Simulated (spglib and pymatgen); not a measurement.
Total pair distribution g(r) of the ideal crystal, all pairs weighted alike, broadened by a Gaussian of σ = 0.08 Å:

(r (Å), g(r)): (2.1, 0.00); (2.2, 0.01); (2.3, 0.11); (2.4, 0.65); (2.5, 2.09); (2.6, 3.23); (2.7, 2.93); (2.8, 2.64); (2.9, 2.29); (3.0, 1.74); (3.1, 1.09); (3.2, 0.47); (3.3, 0.37); (3.4, 0.86); (3.5, 0.96); (3.6, 0.33); (3.7, 0.11); (3.8, 0.23); (3.9, 0.44); (4.0, 0.84); (4.1, 1.03); (4.2, 0.75); (4.3, 0.61); (4.4, 0.99); (4.5, 1.28); (4.6, 1.58); (4.7, 1.80); (4.8, 1.56); (4.9, 1.46); (5.0, 1.17); (5.1, 0.87); (5.2, 0.65); (5.3, 0.84); (5.4, 0.81); (5.5, 0.84); (5.6, 1.08); (5.7, 0.95); (5.8, 0.68); (5.9, 0.85); (6.0, 1.14)

Question: Which structure gives this pair distribution?
(A) Ce2Ir7, R-3m, hexagonal axes (No. 166), a = b = 5.3264 Å, c = 39.6142 Å, α = β = 90.00°, γ = 120.00°
(B) GaN, F-43m (No. 216), a = b = c = 4.5070 Å, α = β = γ = 90.00°
(C) Ce7Ir3, P6₃mc (No. 186), a = b = 9.8804 Å, c = 6.1373 Å, α = β = 90.00°, γ = 120.00°
(D) Ga9Ir2, P2₁/c (No. 14), a = 6.4198 Å, b = 6.4078 Å, c = 8.8019 Å, α = γ = 90.00°, β = 93.09°

Answer: D, Ga9Ir2, P2₁/c (No. 14), a = 6.4198 Å, b = 6.4078 Å, c = 8.8019 Å, α = γ = 90.00°, β = 93.09°

Other candidates: Ce2Ir7, DFT-relaxed, Materials Project mp-1190097; Ce7Ir3, DFT-relaxed, Materials Project mp-1106112; GaN, DFT-relaxed, Materials Project mp-830.

The structure is the DFT-relaxed one (GGA, GGA+U or r2SCAN) of Materials Project entry mp-1191262. Analysis: spglib and pymatgen, 0.01 Å.
